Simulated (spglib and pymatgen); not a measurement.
# LiEu$_{2}$Ge$_{3}$ in Pnnm

Space group Pnnm (No. 58); a = 10.960 Å, b = 11.619 Å, c = 4.483 Å, α = β = γ = 90.00°

```json
[
 {"atom": "Li", "site": "4g", "symmetry": "..m", "x": "0.1409", "y": "0.2178", "z": "0.5000"},
 {"atom": "Eu", "site": "4g", "symmetry": "..m", "x": "0.0504", "y": "0.6493", "z": "0.0000"},
 {"atom": "Eu", "site": "4g", "symmetry": "..m", "x": "0.3217", "y": "0.4294", "z": "0.0000"},
 {"atom": "Ge", "site": "4g", "symmetry": "..m", "x": "0.2556", "y": "0.1408", "z": "0.0000"},
 {"atom": "Ge", "site": "4g", "symmetry": "..m", "x": "0.6109", "y": "0.0441", "z": "0.0000"},
 {"atom": "Ge", "site": "4g", "symmetry": "..m", "x": "0.0292", "y": "0.1030", "z": "0.0000"}
]
```

Q: Generate every atomic position in the conventional cell.

A: 24 atoms, in fractional coordinates:

```
atom       x       y       z
----  ------  ------  ------
Li    0.1409  0.2178  0.5000
Li    0.3591  0.7178  0.0000
Li    0.6409  0.2822  0.0000
Li    0.8591  0.7822  0.5000
Eu    0.0504  0.6493  0.0000
Eu    0.4496  0.1493  0.5000
Eu    0.5504  0.8507  0.5000
Eu    0.9496  0.3507  0.0000
Eu    0.1783  0.9294  0.5000
Eu    0.3217  0.4294  0.0000
Eu    0.6783  0.5706  0.0000
Eu    0.8217  0.0706  0.5000
Ge    0.2444  0.6408  0.5000
Ge    0.2556  0.1408  0.0000
Ge    0.7444  0.8592  0.0000
Ge    0.7556  0.3592  0.5000
Ge    0.1109  0.4559  0.5000
Ge    0.3891  0.9559  0.0000
Ge    0.6109  0.0441  0.0000
Ge    0.8891  0.5441  0.5000
Ge    0.0292  0.1030  0.0000
Ge    0.4708  0.6030  0.5000
Ge    0.5292  0.3970  0.5000
Ge    0.9708  0.8970  0.0000
```

Structure: Materials Project mp-637249, relaxed with DFT. (spglib and pymatgen; tolerance 0.01 Å.)
